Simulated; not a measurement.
# What each level gives and costs: BaSn₃S₄ (P1, 8 atoms in the cell)

Cell: a = 4.4490 Å, b = 4.2051 Å, c = 11.7460 Å, α = 90.00°, β = 90.50°, γ = 90.00°.

Program: an electronic-structure code, default PAW files made with PBE; each row names its functional.

Base settings: basis.ecutwfc = 420 eV; kpoints.mp_grid.grid = 3 3 1; kpoints.mp_grid.shift = 0.5 0.5 0.5; hamiltonian.xc = hse06; hamiltonian.pseudopotentials = {kind: paw} (the program's default PAW files); scf.occupations.method = fixed.

Differences are taken from HSE06, a reference of convenience: it is no measurement, and no ranking of the functionals follows.

Core times come from one kind of shared machine and are given to one figure; runs under 30 s give none.

The starting cell comes from a database of computed structures (which also holds hypothetical and non-ambient phases and stackings), without a prior relaxation at this level. Its atoms were displaced at random from the sites of space group no. 6. The program's pressure includes its estimate of the finite-basis (Pulay) stress. The shifted mesh does not hold Γ, so a gap read on it misses any band edge there.

| level | gap on the mesh less reference (eV) | pressure less reference (GPa) | largest difference in the force on any atom (eV/Å) | core time / reference (rough) |
|---|---|---|---|---|
| PBEsol | -0.672 | -1.22 | 0.150 | – |
| PBE0 | 0.672 | -0.07 | 0.019 | 1.0 |
| HSE06 | 0.000 | 0.00 | 0.000 | 1 |

PBEsol ran in under 30 s, against roughly 100 s for HSE06.

Keys are those of the program.
